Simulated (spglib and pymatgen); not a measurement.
```cif
data_Bi8O48S12
_chemical_formula_sum 'Bi8 S12 O48'
_space_group_name_H-M_alt 'C2/c'
_space_group_IT_number 15
_space_group_name_Hall '-C 2yc'
_cell_length_a 17.31967
_cell_length_b 6.78699
_cell_length_c 8.25113
_cell_angle_alpha 90.000
_cell_angle_beta 101.539
_cell_angle_gamma 90.000
loop_
_atom_site_label
_atom_site_type_symbol
_atom_site_symmetry_multiplicity
_atom_site_Wyckoff_symbol
_atom_site_fract_x
_atom_site_fract_y
_atom_site_fract_z
_atom_site_occupancy
Bi1 Bi 8 f 0.15016 0.60228 0.04781 1
S1 S 8 f 0.18849 0.08973 0.19147 1
S2 S 4 e 0.00000 0.42320 0.25000 1
O1 O 8 f 0.15150 0.24379 0.08071 1
O2 O 8 f 0.27142 0.05412 0.17271 1
O3 O 8 f 0.19795 0.14883 0.36908 1
O4 O 8 f 0.14198 0.09205 0.66530 1
O5 O 8 f 0.42991 0.04888 0.25370 1
O6 O 8 f 0.02078 0.30378 0.40123 1
```

Question: Compute the powder pattern for Mo Kα radiation (λ = 0.71073 Å).

Answer: Simulated powder pattern, Mo Kα, λ = 0.71073 Å (kinematic, ideal powder, no thermal factors, no anomalous dispersion; the 30 strongest lines at most, above 1 %, up to 2θ = 45°):

```json
[
 {"2θ (°)": "4.80", "d (Å)": "8.485", "I/Imax (%)": "55", "hkl": "(200)"},
 {"2θ (°)": "6.47", "d (Å)": "6.302", "I/Imax (%)": "100", "hkl": "(110)"},
 {"2θ (°)": "7.90", "d (Å)": "5.159", "I/Imax (%)": "42", "hkl": "(-1 1 1)"},
 {"2θ (°)": "8.49", "d (Å)": "4.800", "I/Imax (%)": "33", "hkl": "(111)"},
 {"2θ (°)": "9.38", "d (Å)": "4.345", "I/Imax (%)": "25", "hkl": "(310)"},
 {"2θ (°)": "9.61", "d (Å)": "4.242", "I/Imax (%)": "35", "hkl": "(400)"},
 {"2θ (°)": "9.95", "d (Å)": "4.099", "I/Imax (%)": "13", "hkl": "(-3 1 1)"},
 {"2θ (°)": "10.09", "d (Å)": "4.042", "I/Imax (%)": "15", "hkl": "(002)"},
 {"2θ (°)": "11.58", "d (Å)": "3.523", "I/Imax (%)": "23", "hkl": "(-1 1 2)"},
 {"2θ (°)": "12.02", "d (Å)": "3.395", "I/Imax (%)": "41", "hkl": "(202)+(020)"},
 {"2θ (°)": "12.47", "d (Å)": "3.272", "I/Imax (%)": "54", "hkl": "(-4 0 2)"},
 {"2θ (°)": "12.69", "d (Å)": "3.216", "I/Imax (%)": "31", "hkl": "(-3 1 2)"},
 {"2θ (°)": "13.55", "d (Å)": "3.012", "I/Imax (%)": "87", "hkl": "(-2 2 1)"},
 {"2θ (°)": "14.25", "d (Å)": "2.865", "I/Imax (%)": "15", "hkl": "(221)"},
 {"2θ (°)": "14.44", "d (Å)": "2.828", "I/Imax (%)": "32", "hkl": "(600)"},
 {"2θ (°)": "14.82", "d (Å)": "2.756", "I/Imax (%)": "50", "hkl": "(312)"},
 {"2θ (°)": "15.19", "d (Å)": "2.688", "I/Imax (%)": "23", "hkl": "(511)"},
 {"2θ (°)": "16.82", "d (Å)": "2.430", "I/Imax (%)": "19", "hkl": "(421)"},
 {"2θ (°)": "17.91", "d (Å)": "2.283", "I/Imax (%)": "17", "hkl": "(710)"},
 {"2θ (°)": "18.85", "d (Å)": "2.171", "I/Imax (%)": "16", "hkl": "(-7 1 2)"},
 {"2θ (°)": "19.06", "d (Å)": "2.146", "I/Imax (%)": "22", "hkl": "(131)"},
 {"2θ (°)": "19.23", "d (Å)": "2.127", "I/Imax (%)": "17", "hkl": "(-2 2 3)"},
 {"2θ (°)": "19.24", "d (Å)": "2.126", "I/Imax (%)": "17", "hkl": "(602)"},
 {"2θ (°)": "20.81", "d (Å)": "1.968", "I/Imax (%)": "26", "hkl": "(-1 1 4)"},
 {"2θ (°)": "22.34", "d (Å)": "1.835", "I/Imax (%)": "20", "hkl": "(-6 2 3)"},
 {"2θ (°)": "22.49", "d (Å)": "1.823", "I/Imax (%)": "22", "hkl": "(-8 2 1)"},
 {"2θ (°)": "22.90", "d (Å)": "1.790", "I/Imax (%)": "24", "hkl": "(531)"},
 {"2θ (°)": "23.01", "d (Å)": "1.781", "I/Imax (%)": "13", "hkl": "(423)"},
 {"2θ (°)": "24.11", "d (Å)": "1.702", "I/Imax (%)": "18", "hkl": "(133)"},
 {"2θ (°)": "33.37", "d (Å)": "1.238", "I/Imax (%)": "14", "hkl": "(352)+(335)"}
]
```

Coordinates from mp-1195213 of the Materials Project (computed, not measured). Worked out with spglib and pymatgen to 0.01 Å.
